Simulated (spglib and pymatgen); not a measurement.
```yaml
crystal:
  lattice:
    - [7.65468, 0.00000, 0.00000]
    - [-2.45212, 9.28543, 0.00000]
    - [-1.16179, -3.26112, 8.98106]
  atoms:
    - { symbol: Y, position: [0.88700, 0.96000, 0.23800] }
    - { symbol: Y, position: [0.11300, 0.04000, 0.76200] }
    - { symbol: Y, position: [0.03050, 0.71810, 0.91550] }
    - { symbol: Y, position: [0.96950, 0.28190, 0.08450] }
    - { symbol: Y, position: [0.65740, 0.87770, 0.83730] }
    - { symbol: Y, position: [0.34260, 0.12230, 0.16270] }
    - { symbol: Ni, position: [0.00000, 0.00000, 0.00000] }
    - { symbol: I, position: [0.64440, 0.54490, 0.72590] }
    - { symbol: I, position: [0.35560, 0.45510, 0.27410] }
    - { symbol: I, position: [0.73790, 0.91090, 0.53510] }
    - { symbol: I, position: [0.26210, 0.08910, 0.46490] }
    - { symbol: I, position: [0.08690, 0.37320, 0.81720] }
    - { symbol: I, position: [0.91310, 0.62680, 0.18280] }
    - { symbol: I, position: [0.45310, 0.81290, 0.09400] }
    - { symbol: I, position: [0.54690, 0.18710, 0.90600] }
    - { symbol: I, position: [0.22190, 0.73970, 0.65030] }
    - { symbol: I, position: [0.77810, 0.26030, 0.34970] }
```

**Question.** Give the reciprocal lattice vectors (with 2π) and the volume of the Brillouin zone.

**Answer.** rows in 1/Å:
```
0.8208  0.2168  0.1849
0.0000  0.6767  0.2457
0.0000  0.0000  0.6996
```

Zone volume 0.3886 Å⁻³.

**Question.** Reduce the Γ-centred 6×4×4 Monkhorst–Pack mesh by symmetry and time reversal: how many points are left?

**Answer.** 52 of 96.

The structure is the DFT-relaxed one (GGA, GGA+U or r2SCAN) of Materials Project entry mp-1188535. (spglib and pymatgen; tolerance 0.01 Å.)
